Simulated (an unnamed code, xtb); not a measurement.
System: AlF (charge 0, singlet). 
Geometry from a B3LYP-D3(BJ)/def2-TZVP (unnamed code) optimisation:
SMILES: [F][Al]
```xyz
2

Al     0.0000     0.0000    -0.6838
F      0.0000     0.0000     0.9878
```
Charge 0, spin multiplicity 1.

Harmonic wavenumbers from GFN2-xTB (xtb, at its own minimum), cm⁻¹: 767.

Problem. Give the harmonic wavenumbers at B3LYP-D3(BJ)/def2-TZVP (unnamed code, finite differences of forces, unscaled).

Solution. 773 cm⁻¹. Zero-point energy 1.1 kcal/mol.

Problem. From these and the geometry, give the ideal-gas thermochemistry at 298.15 K and 1 atm (rigid rotor, harmonic oscillator).

Solution. Point group C∞v, rotational symmetry number 1. Rotational constants 16.22, 16.22 GHz. S(trans) 37.40, S(rot) 13.81, S(vib) 0.23, S(elec, spin only) 0.00, S 51.4 cal/(mol K). H(298) - H(0) 2.13 kcal/mol; G - E(el) -12.1 kcal/mol.
